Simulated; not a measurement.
Defect migration in monolayer GaS: S vacancy, neutral cell. Method: PBE, PAW (plane waves to 420 eV).

Settings: 36 host sites, the relaxed PBE lattice, the Γ point alone, smearing 0.01 eV, spin-restricted, no image-charge correction. No zero-point or tunnelling terms. The charge state is imposed; whether it is stable for some Fermi level was not computed. Forms of the defect that were not tried may lie lower.

One image of a converged migration path:

```
CELL_PARAMETERS angstrom
     10.88841     0.00000     0.00000
     -5.44420     9.42964     0.00000
      0.00000     0.00000    20.00000
ATOMIC_POSITIONS crystal
  Ga 0.10092 0.23810 0.55362
  Ga 0.10736 0.56172 0.56171
  Ga 0.09494 0.88920 0.56277
  Ga 0.42836 0.20975 0.56404
  Ga 0.44495 0.55609 0.56175
  Ga 0.44007 0.88812 0.56345
  Ga 0.78564 0.20315 0.56230
  Ga 0.76617 0.53724 0.56213
  Ga 0.78190 0.90135 0.56356
  Ga 0.10881 0.23239 0.43015
  Ga 0.10947 0.56072 0.43797
  Ga 0.10727 0.89191 0.44007
  Ga 0.43715 0.21891 0.43857
  Ga 0.44577 0.55839 0.43827
  Ga 0.44257 0.89057 0.44036
  Ga 0.77476 0.22206 0.43819
  Ga 0.77328 0.54921 0.43899
  Ga 0.78235 0.89572 0.43922
  S  0.21989 0.45115 0.61462
  S  0.21581 0.78447 0.61608
  S  0.55611 0.10891 0.61598
  S  0.54327 0.43253 0.61666
  S  0.55745 0.78083 0.61570
  S  0.16806 0.10524 0.61672
  S  0.88503 0.43184 0.61475
  S  0.87289 0.76546 0.61449
  S  0.21673 0.11230 0.38343
  S  0.22643 0.45775 0.38097
  S  0.22068 0.78380 0.38618
  S  0.54990 0.10978 0.38471
  S  0.55119 0.44131 0.38476
  S  0.55782 0.78247 0.38733
  S  0.88630 0.11270 0.37988
  S  0.88829 0.44516 0.38327
  S  0.88487 0.77433 0.38740
```

### Question
Which atoms (counted from 1) feel the largest forces?

### Answer

```csv
atom,element,Fx,Fy,Fz (eV/Å)
24,S,1.05,0.32,-0.13
1,Ga,-0.12,-0.21,0.11
4,Ga,-0.19,0.01,0.09
```
